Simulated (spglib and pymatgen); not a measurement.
# Mg(ScS$_{2}$)$_{2}$: one structure

This cell was written in a non-standard basis with a shifted origin.

```
Mg(ScS2)2
1.0
    5.33536     5.33536    10.67073
    0.00000     5.33536     5.33536
    0.00000    -5.33536     5.33536
Mg S Sc
2 8 4
Cartesian
  3.22645   1.46616  14.67305
  0.55877   4.13384   6.67000
  1.97424   0.21395  10.58989
  1.81098   0.05069   5.41779
  1.81098  -2.45373   7.92221
  4.47866   8.05373  15.92526
  4.64192   2.88163  16.08852
  4.47866   5.54931  13.42084
  4.64192   5.38605  18.59294
  1.97424   2.71837   8.08548
  4.56029   8.13536  13.33921
  1.89261   0.13232   8.00384
  1.89261   2.80000  10.67152
  4.56029   5.46768  16.00689
```

Determine the space group and list the independent atoms.

Cubic, point group m-3m, Pearson symbol cF56, spinel structure; the primitive cell holds 14 atoms. Sites, in one of the equivalent choices of origin:

Space group Fd-3m, origin choice 1 (No. 227); a = b = c = 10.671 Å, α = β = γ = 90.00°

```tsv
atom	site	symmetry	x	y	z
Mg	8b	-43m	0.5000	0.5000	0.5000
Sc	16c	.-3m	0.1250	0.1250	0.1250
S	32e	.3m	0.3674	0.3674	0.3674
```

Coordinates from mp-14307 of the Materials Project (computed, not measured). By spglib and pymatgen, symprec 0.01 Å.
